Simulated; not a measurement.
Input for Mg₄, SMILES [Mg]12[Mg]3[Mg]1[Mg]23 (connectivity only; charge and spin as stated), neutral, multiplicity 1, PBE/def2-TZVPD. Coordinates come from a PBE0-D3(BJ)/def2-TZVP optimisation.

Input for the program:
```yaml
crystal:
  periodic: [false, false, false]
  atoms:
    - {symbol: Mg, position_ang: [1.09014890, 1.09014890, 1.09014890]}
    - {symbol: Mg, position_ang: [-1.09014890, 1.09014890, -1.09014890]}
    - {symbol: Mg, position_ang: [-1.09014890, -1.09014890, 1.09014890]}
    - {symbol: Mg, position_ang: [1.09014890, -1.09014890, -1.09014890]}
basis:
  gaussian:
    orbitals: def2-TZVPD
hamiltonian:
  xc: {name: PBE}
```

Program output:

```
WARN dft: RAYON_NUM_THREADS=1 ignored (pool sized by the plan → 1); use --threads N
Functional definition: PBE
integrals: 0.09 GiB planned
1232 factors; their error is unknown
mean field: 0.47 GiB planned
mean field evaluation 1: about -21763.6010 eV, gradient 1.4e1 eV
mean field evaluation 2: about -21761.6927 eV, gradient 2.3e1 eV
mean field evaluation 4: about -21764.4769 eV, gradient 2.5e-1 eV
mean field evaluation 8: about -21764.4362 eV, gradient 6.7e-3 eV
mean field -21764.43618597 eV, -799.8282773695 hartree, gradient 7.4e-5 eV, S^2 0.000000; 0 other end points of the search recorded, 0 dependent functions left out
reference -21764.43622472 eV, -799.8282787936 hartree; 24, 24 occupied and 116, 116 virtual orbitals, 1232 factors
Total energy: -21764.43622472 eV, -799.8282787936 hartree
```

Self-consistency was reached.
